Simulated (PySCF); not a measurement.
Gas-phase reaction: SiO(OH)2 = SiO + O + H2O

Computed with PySCF and rigid-rotor harmonic-oscillator thermochemistry at 1 bar. † marks an energy on the PBE0/def2-TZVP geometry and frequencies; other levels use their own. MP2 freezes the core. Open shells (unrestricted): O (multiplicity 3, electronic degeneracy 9); the rest are closed-shell singlets. Spin-orbit splitting is ignored; it lowers the true energy and changes the entropy of O. SiO(OH)2: computed as isolated molecules; such fragments, hydroxides, amides, oligomers or adducts are transient or little studied in the gas. MP2 isn't extrapolated to the basis-set limit; its ΔH°(298 K) is 666.0 kJ in def2-SVP and 743.9 kJ in def2-TZVPP. The harmonic model lacks anharmonicity and excited electronic states, which grow with temperature; levels with a mode under 35 cm⁻¹ are left out. Internal rotation in SiO(OH)2 is treated as a harmonic vibration of one conformer, which makes the entropy rough.

ΔH° and ΔS° at 298 K: BLYP/def2-TZVP† 693 kJ, 270 J/K; M06-2X/def2-TZVP† 739 kJ, 270 J/K; MP2/def2-SVP† 666 kJ, 270 J/K; PBE0/def2-SVP† 691 kJ, 270 J/K; PBE0/def2-TZVP 719 kJ, 270 J/K.

Q: With the heat capacities included, give log10 K (1 bar) at 500, 800, 1000, 1200, 1400 K from BLYP/def2-TZVP†, M06-2X/def2-TZVP†, MP2/def2-SVP†, PBE0/def2-SVP†, PBE0/def2-TZVP.

A: 
| T (K) | BLYP/def2-TZVP† | M06-2X/def2-TZVP† | MP2/def2-SVP† | PBE0/def2-SVP† | PBE0/def2-TZVP |
|---|---|---|---|---|---|
| 500 | -58.2 | -63.1 | -55.4 | -58.0 | -61.0 |
| 800 | -31.1 | -34.2 | -29.4 | -31.0 | -32.8 |
| 1000 | -22.1 | -24.6 | -20.7 | -22.0 | -23.5 |
| 1200 | -16.2 | -18.2 | -15.0 | -16.1 | -17.3 |
| 1400 | -11.9 | -13.7 | -10.9 | -11.9 | -12.9 |
